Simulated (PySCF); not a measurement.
Gas-phase reaction: 2 HOI + Cl₂ + 2 O ⇌ 2 ICl + 2 HO₂

Computed with PySCF (xtb for GFN2) and rigid-rotor harmonic-oscillator thermochemistry at 1 bar. † marks an energy on the PBE0/def2-TZVP geometry and frequencies; other levels use their own. MP2 freezes the core. Open shells (unrestricted): O (multiplicity 3), HO₂ (multiplicity 2); the rest are closed-shell singlets. GFN2 has no spin-polarisation term. Spin-orbit splitting is ignored; it lowers the true energy and changes the entropy of O. I: scalar-relativistic def2 core potential, no spin-orbit coupling. MP2 isn't extrapolated to the basis-set limit.

GFN2-xTB gives ΔH°(298 K) = -886 kJ.

Question: What do MP2/def2-SVP†, MP2/def2-TZVPP†, PBE0/def2-SVP† give?

Answer: MP2/def2-SVP†: -278 kJ; MP2/def2-TZVPP†: -272 kJ; PBE0/def2-SVP†: -400 kJ. For scale, ΔH°(298 K) is -886 kJ at this level, -341 kJ at ωB97M-V/def2-TZVP†, and runs from -886 to -27 kJ over the 18 levels computed († marks an energy on the PBE0/def2-TZVP geometry).
